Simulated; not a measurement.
Input and output of a self-consistent single point for the (100) slab of TiO2 (cut from a parent of space group no. 136; 12 atoms in the cell) (unnamed code).

Level of theory: PBE, PAW files (plane waves; the unnamed code).

```
CELL_PARAMETERS angstrom
      4.57623     0.00000     0.00000
      0.00000     2.95112     0.00000
      0.00000     0.00000    22.64900
ATOMIC_POSITIONS crystal
  Ti 0.00000 0.00000 0.44949
  Ti 0.50000 0.50000 0.34846
  O  0.30500 0.00000 0.30906
  O  0.19500 0.50000 0.41009
  O  0.80500 0.50000 0.48889
  O  0.69500 0.00000 0.38786
  Ti 0.00000 0.00000 0.65154
  Ti 0.50000 0.50000 0.55051
  O  0.30500 0.00000 0.51111
  O  0.19500 0.50000 0.61214
  O  0.80500 0.50000 0.69094
  O  0.69500 0.00000 0.58991
```

Reference input (self-consistent single point, DFT, PBE, plane waves, PAW files): basis.ecutwfc = 30.9 Ry; kpoints.mp_grid.grid = 4 7 1; hamiltonian.xc = pbe; hamiltonian.pseudopotentials = {kind: paw} (the program's default PAW files); scf.occupations.method = fermi_dirac; scf.occupations.width = 0.0037 Ry. This run's input differs from it in these lines:

Input for the unnamed code:
```diff
@@ -20,3 +20,3 @@
 basis:
-  ecutwfc: 30.9 Ry
+  ecutwfc: 15.4 Ry
 kpoints:
```

Log, with long lists cut:

```
SCF iter   1: F=—  HF=-14527.480411 eV  |F-HF|=—  |Δ(HF+E_count)|=         —  Δρ=1.25e-1  dr2=5.33e1  ethr=3.10e-3  ⟨swp⟩=5.8  Hψ=2712  notcnv=0
all-band conjugate gradients solve this SCF's bands
preconditioner: auto → Resta (q_TF=auto, 2.249 Å⁻¹)
SCF iter   2: F=—  HF=-14515.358253 eV  |F-HF|=—  |Δ(HF+E_count)|=    1.21e1  Δρ=8.39e-2  dr2=1.70e1  ethr=3.10e-3  ⟨swp⟩=3.7  Hψ=1874  notcnv=0  defer=64
   [... lines left out ...]
SCF iter  10: F=—  HF=-14512.810148 eV  |F-HF|=—  |Δ(HF+E_count)|=   1.57e-3  Δρ=4.54e-5  dr2=6.03e-6  ethr=5.08e-8  ⟨swp⟩=2.8  Hψ=1266  notcnv=0  defer=62
SCF iter  11: F=—  HF=-14512.810148 eV  |F-HF|=—  |Δ(HF+E_count)|=   2.33e-7  Δρ=1.30e-5  dr2=3.77e-7  ethr=6.28e-9  ⟨swp⟩=2.1  Hψ=1122  notcnv=0  defer=62
SCF iter  12: F=—  HF=-14512.810148 eV  |F-HF|=—  |Δ(HF+E_count)|=   9.02e-8  Δρ=7.51e-6  dr2=2.10e-7  ethr=1.04e-10  ⟨swp⟩=13.6  Hψ=3604  notcnv=0
SCF iter  13: F=-14512.810148 eV  HF=-14512.810148 eV  |F-HF|=1.58e-8  |Δ(HF+E_count)|=   1.44e-8  Δρ=2.70e-6  dr2=2.31e-8  ethr=1.04e-10  ⟨swp⟩=2.5  Hψ=2283  notcnv=0
SCF 1 converged in 13 iterations: F = -14512.810148 eV  dr2 = 2.31e-8
Free energy (F): -14512.810148 eV
Internal energy: -14512.810148 eV  (E = F + TS)
E sigma→0 (E₀):  -14512.810148 eV
Fermi energy:    0.358050 eV
--- Forces (eV/Å), atoms counted from 1 ---
  atom   1  Ti    -0.18776065    -0.00000000    -0.09413726
  atom   2  Ti    -4.04777261     0.00000000    -0.69349142
  atom   3  O      2.02423435    -0.00000000     0.66623470
  atom   4  O      0.86591033     0.00000000    -0.65575402
  atom   5  O     -0.10262402     0.00000000     0.09912951
  atom   6  O      1.44796887     0.00000000     0.21666712
  atom   7  Ti    -4.04777261     0.00000000     0.69349142
  atom   8  Ti    -0.18776065    -0.00000000     0.09413726
  atom   9  O     -0.10262402     0.00000000    -0.09912951
   [... lines left out ...]
  atom  12  O      0.86591033     0.00000000     0.65575402
--- Stress (GPa, compression-positive) ---
       -1.133600      -0.000000       0.000000
       -0.000000       0.638534      -0.000000
        0.000000      -0.000000       0.305843
  P = ⅓ Tr σ = -0.0631 GPa (-0.631 kbar)
  The stress holds the Pulay correction. Without it, at fixed plane waves, as pw.x and ABINIT print it: P = -80.8266 GPa
```

The run converged in 13 iterations. Against the reference run the free energy rises by 3.29 eV/atom, the largest force goes from 3.783 to 4.107 eV/Å and the gap on the mesh goes from 2.315 to 2.500 eV.

The starting cell has typed, rounded lattice constants, without a prior relaxation at this level. The slab is cut from that crystal, and its faces are unrelaxed. Its lattice was rescaled by up to half a per cent. Spin polarisation is off, though cut faces can carry moments; a gap of a slab can lie between surface states. Forces in this geometry exceed 1 eV/Å. The cutoff lies below the one recommended for these files.
